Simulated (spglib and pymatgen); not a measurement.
Total pair distribution g(r) of the ideal crystal, all pairs weighted alike, broadened by a Gaussian of σ = 0.08 Å:

```json
[
 {"r (Å)": "2.4", "g(r)": "0.00"},
 {"r (Å)": "2.5", "g(r)": "0.08"},
 {"r (Å)": "2.6", "g(r)": "1.41"},
 {"r (Å)": "2.7", "g(r)": "5.65"},
 {"r (Å)": "2.8", "g(r)": "5.18"},
 {"r (Å)": "2.9", "g(r)": "1.21"},
 {"r (Å)": "3.0", "g(r)": "1.20"},
 {"r (Å)": "3.1", "g(r)": "2.70"},
 {"r (Å)": "3.2", "g(r)": "1.81"},
 {"r (Å)": "3.3", "g(r)": "1.20"},
 {"r (Å)": "3.4", "g(r)": "0.57"},
 {"r (Å)": "3.5", "g(r)": "0.07"},
 {"r (Å)": "3.6", "g(r)": "0.00"},
 {"r (Å)": "3.7", "g(r)": "0.00"},
 {"r (Å)": "3.8", "g(r)": "0.00"},
 {"r (Å)": "3.9", "g(r)": "0.00"},
 {"r (Å)": "4.0", "g(r)": "0.00"},
 {"r (Å)": "4.1", "g(r)": "0.00"},
 {"r (Å)": "4.2", "g(r)": "0.08"},
 {"r (Å)": "4.3", "g(r)": "0.73"},
 {"r (Å)": "4.4", "g(r)": "1.97"},
 {"r (Å)": "4.5", "g(r)": "2.69"},
 {"r (Å)": "4.6", "g(r)": "1.77"},
 {"r (Å)": "4.7", "g(r)": "0.32"},
 {"r (Å)": "4.8", "g(r)": "0.01"},
 {"r (Å)": "4.9", "g(r)": "0.01"},
 {"r (Å)": "5.0", "g(r)": "0.30"},
 {"r (Å)": "5.1", "g(r)": "2.25"},
 {"r (Å)": "5.2", "g(r)": "3.68"},
 {"r (Å)": "5.3", "g(r)": "1.92"},
 {"r (Å)": "5.4", "g(r)": "2.59"},
 {"r (Å)": "5.5", "g(r)": "2.67"},
 {"r (Å)": "5.6", "g(r)": "0.88"},
 {"r (Å)": "5.7", "g(r)": "0.08"},
 {"r (Å)": "5.8", "g(r)": "0.00"},
 {"r (Å)": "5.9", "g(r)": "0.00"},
 {"r (Å)": "6.0", "g(r)": "0.02"}
]
```

Q: Which structure gives this pair distribution?
A. Ti2Pd, I4/mmm (No. 139), a = b = 3.1074 Å, c = 9.9146 Å, α = β = γ = 90.00°
B. TiPd, Pmma (No. 51), a = 4.5704 Å, b = 2.7751 Å, c = 4.8758 Å, α = β = γ = 90.00°
C. TiPd2, Immm (No. 71), a = 3.0925 Å, b = 3.4149 Å, c = 8.6511 Å, α = β = γ = 90.00°
D. TiAl, P4/mmm (No. 123), a = b = 2.8108 Å, c = 4.0664 Å, α = β = γ = 90.00°

A: A, Ti2Pd, I4/mmm (No. 139), a = b = 3.1074 Å, c = 9.9146 Å, α = β = γ = 90.00°

Other candidates: TiPd, DFT-relaxed, Materials Project mp-980094; TiAl, DFT-relaxed, Materials Project mp-1953; TiPd2, DFT-relaxed, Materials Project mp-1061861.

Coordinates from mp-13164 of the Materials Project (computed, not measured). Analysis: spglib and pymatgen, 0.01 Å.
